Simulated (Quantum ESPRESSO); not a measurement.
pw.x input (Quantum ESPRESSO 7.5; PBEsol, PseudoDojo standard norm-conserving files, scalar-relativistic):

```
&CONTROL
  calculation = 'scf'
  pseudo_dir = './pseudo'
  outdir = './out'
  tprnfor = .true.
  tstress = .true.
/
&SYSTEM
  ibrav = 0
  nat = 5
  ntyp = 3
  ecutwfc = 84.0
  ecutrho = 336.0
  occupations = 'smearing'
  smearing = 'fd'
  degauss = 0.002
  nbnd = 26
/
&ELECTRONS
  conv_thr = 5e-10
/
ATOMIC_SPECIES
C 12.0110 C.upf
K 39.0983 K.upf
Pt 195.0840 Pt.upf
CELL_PARAMETERS angstrom
  5.138340012000   0.000000000000   0.000000000000
 -2.569170006000   4.449932983000   0.000000000000
  0.000000000000   0.000000000000   5.194540000000
ATOMIC_POSITIONS crystal
C   0.000000000000   0.000000000000   0.877890000000
C   0.000000000000   0.000000000000   0.122110000000
K   0.333333333000   0.666666667000   0.778240000000
K   0.666666667000   0.333333333000   0.221760000000
Pt   0.000000000000   0.000000000000   0.500000000000
K_POINTS automatic
6 6 6 0 0 0
```

End of the output:

```

[...]
     the Fermi energy is     6.2337 ev
!    total energy              =    -405.13085048 Ry
     estimated scf accuracy    <          1.3E-10 Ry
     smearing contrib. (-TS)   =      -0.00000000 Ry
     internal energy E=F+TS    =    -405.13085048 Ry
     The total energy is F=E-TS. E is the sum of the following terms:
     one-electron contribution =    -225.10474356 Ry
     hartree contribution      =     123.41406971 Ry
     xc contribution           =     -80.95368339 Ry
     ewald contribution        =    -222.48649325 Ry
     convergence has been achieved in  11 iterations
     Forces acting on atoms (cartesian axes, Ry/au):
     atom    1 type  1   force =     0.00000000    0.00000000   -0.02350925
     atom    2 type  1   force =     0.00000000    0.00000000    0.02350925
     atom    3 type  2   force =     0.00000000    0.00000000   -0.00162376
     atom    4 type  2   force =     0.00000000   -0.00000000    0.00162376
     atom    5 type  3   force =     0.00000000    0.00000000    0.00000000
     Total force =     0.033326     Total SCF correction =     0.000022
     Computing stress (Cartesian axis) and pressure
          total   stress  (Ry/bohr**3)                   (kbar)     P=       -2.91
  -0.00003761   0.00000000   0.00000000           -5.53        0.00        0.00
   0.00000000  -0.00003761  -0.00000000            0.00       -5.53       -0.00
   0.00000000  -0.00000000   0.00001592            0.00       -0.00        2.34
```
In a gapped system the printed Fermi energy is only some level inside the gap.

Spin-orbit coupling is not included.

Geometry of the Materials Project entry, not relaxed at this level.
